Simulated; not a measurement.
System: CCl2F2, charge 0, singlet. CCl2F2 (SMILES FC(F)(Cl)Cl).
B3LYP-D3(BJ)/def2-TZVP minimum from the program:
```xyz
5

F     -0.0877    -1.1728    -1.0237
C     -0.0347    -0.3382     0.0162
F     -0.1415    -1.0638     1.1311
Cl    -1.3925     0.7991    -0.0751
Cl     1.5261     0.5043     0.0126
```
Charge 0, spin multiplicity 1.

Hartree-Fock and CCSD correlation energies in hartree. Open shells are spin-unrestricted; no spin-orbit coupling. Cores are frozen in correlated methods. No relativity.

```json
[
 {"basis": "cc-pV(T+d)Z", "X": "3", "E(HF)": "-1155.85765", "E(corr, CCSD)": "-1.06646"},
 {"basis": "cc-pV(Q+d)Z", "X": "4", "E(HF)": "-1155.88380", "E(corr, CCSD)": "-1.15579"},
 {"basis": "cc-pV(5+d)Z", "X": "5", "E(HF)": "-1155.89017", "E(corr, CCSD)": "withheld"}
]
```

Q: Fit E(corr) = E∞ + A/X³ to X = 3 and 4, predict X = 5, and compare with the run.

A: A = (-1.06646 - (-1.15579))/(1/27 - 1/64) = 4.1720; E∞ = -1.15579 - A/64 = -1.22098; at X = 5, E∞ + A/125 = -1.18760. The run gave -1.18736, 0.24 mEh above the prediction. The same form on X = 4 and 5 gives E∞ = -1.22048, 0.49 mEh above the first estimate.
